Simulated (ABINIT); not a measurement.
## Worked example: self-consistent single point of HfO₂ (P4_2/nmc, 6 atoms in the cell) in ABINIT

Computed with PBE, norm-conserving pseudopotentials (PseudoDojo nc-sr-05 PBE standard) (plane waves; ABINIT).

Input as run:

```
# HfO2, PseudoDojo nc-sr-05 PBE standard
pp_dirpath "./"
pseudos "Hf.upf, O.upf"
acell 3.5334700000 3.5334700000 5.1361740000 Angstrom
rprim
         1.0000000000    0.0000000000    0.0000000000
         0.0000000000    1.0000000000    0.0000000000
         0.0000000000    0.0000000000    1.0000000000
natom 6
ntypat 2
znucl 72 8
typat 1 1 2 2 2 2
xcart
         3.3386452848    3.3386452848    4.8529810942
         0.0000000000    0.0000000000    0.0000000000
         0.0000000000    3.3386452848    6.7670938974
         0.0000000000    3.3386452848    1.9141128032
         3.3386452848    0.0000000000    7.7918493852
         3.3386452848    0.0000000000    2.9388682910
ecut 42
occopt 3
tsmear 0.00036749
nband 31
kptopt 1
ngkpt 8 8 5
nshiftk 1
shiftk 0 0 0
nstep 50
tolvrs 1.0e-12
prtwf 0
prtden 0
enunit 1
```

Output (repeated stretches shortened):

```
 Symmetries : space group P4_2/n m c (#137); Bravais tP (primitive tetrag.)

 -outvars: echo values of preprocessed input variables --------
            acell      6.6772905988E+00  6.6772905988E+00  9.7059622308E+00 Bohr
             ecut      4.20000000E+01 Hartree
           enunit           1
              ixc     -101130
         kptrlatt        8    0    0      0    8    0      0    0    5
          kptrlen      4.85298112E+01
            natom           6
            nband          31
            ngfft          40      40      60
             nkpt          45
            nstep          50
             nsym          16
           ntypat           2
           occopt           3
          spgroup         137
           tolvrs      1.00000000E-12
           tsmear      3.67490000E-04 Hartree
            typat      1  1  2  2  2  2
             xred      4.9999999891E-01  4.9999999891E-01  4.9999999891E-01
                      -1.0920384874E-09 -1.0920384874E-09 -1.0933431105E-09
                      -1.0920384874E-09  4.9999999891E-01  6.9720999914E-01
                      -1.0920384874E-09  4.9999999891E-01  1.9720999914E-01
                       4.9999999891E-01 -1.0920384874E-09  8.0278999867E-01
                       4.9999999891E-01 -1.0920384874E-09  3.0278999867E-01
            znucl       72.00000    8.00000

== DATASET  1 ==================================================================

 Real(R)+Recip(G) space primitive vectors, cartesian coordinates (Bohr,Bohr^-1):
 R(1)=  6.6772906  0.0000000  0.0000000  G(1)=  0.1497613  0.0000000  0.0000000
 R(2)=  0.0000000  6.6772906  0.0000000  G(2)=  0.0000000  0.1497613  0.0000000
 R(3)=  0.0000000  0.0000000  9.7059622  G(3)=  0.0000000  0.0000000  0.1030295
 Unit cell volume ucvol=  4.3275207E+02 bohr^3
 Angles (23,13,12)=  9.00000000E+01  9.00000000E+01  9.00000000E+01 degrees

 getcut: wavevector=  0.0000  0.0000  0.0000  ngfft=  40  40  60
         ecut(hartree)=     42.000   => boxcut(ratio)=   2.05338

12 -101130 3 -1 1656                          pspcod,pspxc,lmax,lloc,mmax
     nproj     2     2     2     2

12 -101130 2 -1 936                           pspcod,pspxc,lmax,lloc,mmax
     nproj     2     2     1     0

   3.29618090E+03                                ecore*ucvol(ha*bohr**3)

_setup2: Arith. and geom. avg. npw (full set) are    5626.866    5626.859

--- !BeginCycle
solver: {iscf: 7, nstep: 50, nline: 4, wfoptalg: 0, }
tolerances: {tolvrs: 1.00E-12, }
...

     iter   Etot(hartree)      deltaE(h)  residm     vres2
 ETOT  1  -178.78928505438    -1.788E+02 1.355E-01 1.823E+03
 ETOT  2  -178.37997769017     4.093E-01 3.880E-02 3.085E+03
 ETOT  3  -179.40481376689    -1.025E+00 1.154E-02 3.333E+01
 ETOT  4  -179.41352174458    -8.708E-03 6.222E-03 3.418E+00
 ETOT  5  -179.41419583383    -6.741E-04 1.355E-03 1.802E-01
 ETOT  6  -179.41425825039    -6.242E-05 2.281E-03 4.946E-03
 ETOT  7  -179.41425982071    -1.570E-06 4.503E-04 2.912E-05
 ETOT  8  -179.41425982512    -4.413E-09 7.677E-04 9.987E-07
 ETOT  9  -179.41425982525    -1.214E-10 8.094E-04 1.936E-07
 ETOT 10  -179.41425982529    -4.690E-11 7.454E-04 7.151E-10
 ETOT 11  -179.41425982529     8.242E-13 1.351E-03 2.679E-11
 ETOT 12  -179.41425982529    -3.411E-13 1.025E-03 2.197E-14

 At SCF step   12       vres2   =  2.20E-14 < tolvrs=  1.00E-12 =>converged.

 Cartesian components of stress tensor (hartree/bohr^3)
  sigma(1 1)= -4.62490221E-04  sigma(3 2)=  0.00000000E+00
  sigma(2 2)= -4.62490221E-04  sigma(3 1)=  0.00000000E+00
  sigma(3 3)= -4.17790662E-04  sigma(2 1)=  0.00000000E+00

 ----iterations are completed or convergence reached----

 reduced coordinates (array xred) for    6 atoms
       0.499999998908      0.499999998908      0.499999998907
      -0.000000001092     -0.000000001092     -0.000000001093
      -0.000000001092      0.499999998908      0.697209999140
      -0.000000001092      0.499999998908      0.197209999140
       0.499999998908     -0.000000001092      0.802789998673
       0.499999998908     -0.000000001092      0.302789998673
 cartesian forces (eV/Angstrom) at end:
    1     -0.00000000000000    -0.00000000000000    -0.00000000000000
    2     -0.00000000000000    -0.00000000000000    -0.00000000000000
    3     -0.00000000000000    -0.00000000000000     0.18068099209174
    4     -0.00000000000000    -0.00000000000000     0.18068099209174
    5     -0.00000000000000    -0.00000000000000    -0.18068099209174
    6     -0.00000000000000    -0.00000000000000    -0.18068099209174
 frms,max,avg= 8.5173836E-02 1.8068099E-01   0.000E+00  0.000E+00  0.000E+00 e/A
 length scales=  6.677290598767  6.677290598767  9.705962230848 bohr
              =  3.533470000000  3.533470000000  5.136174000000 angstroms
 Fermi (or HOMO) energy (eV) =   9.15483   Average Vxc (eV)= -12.23701
 Eigenvalues (   eV  ) for nkpt=  45  k points:
 kpt#   1, nband= 31, wtk=  0.00313, kpt=  0.0000  0.0000  0.0000 (reduced coord)
 -52.52590  -52.50689  -21.60753  -21.20817  -21.20817  -21.12608  -21.08481  -21.08481
 -10.52907   -8.86827   -8.42397   -7.82054    2.14824    2.70716    2.91090    2.91090
   4.91912    4.91912    6.25489    6.25489    6.86973    7.45060    7.48923    7.48923
  12.45467   12.46499   13.75343   13.97970   14.33971   15.42815   16.95038
 prteigrs : prtvol=0 or 1, do not print more k-points.

--- !EnergyTerms
comment             : Components of total free energy in Hartree
kinetic             :  7.38364535002689E+01
hartree             :  2.78696023992224E+01
xc                  : -4.55484933629891E+01
Ewald energy        : -1.35830341634490E+02
psp_core            :  7.61678832610803E+00
local_psp           : -1.02386839381902E+02
non_local_psp       : -4.97142967151000E+00
internal            : -1.79414259825293E+02
'-kT*entropy'       :  7.52629089884650E-16
total_energy        : -1.79414259825293E+02
total_energy_eV     : -4.88211029406381E+03
band_energy         : -1.51415166272472E+01
...

-Cartesian components of stress tensor (GPa)         [Pressure=  1.3169E+01 GPa]
- sigma(1 1)= -1.36069298E+01  sigma(3 2)=  0.00000000E+00
- sigma(2 2)= -1.36069298E+01  sigma(3 1)=  0.00000000E+00
- sigma(3 3)= -1.22918236E+01  sigma(2 1)=  0.00000000E+00

 Calculation completed.
```

The run converged in 12 iterations.

The starting cell comes from a database of computed structures (which also holds hypothetical and non-ambient phases and stackings), without a prior relaxation at this level. Its lattice was rescaled by a random factor within 2.5 % of one. With a pressure of about 13 GPa the cell is away from its equilibrium volume at this level.

Cost on one core of a shared machine: roughly 5 min.
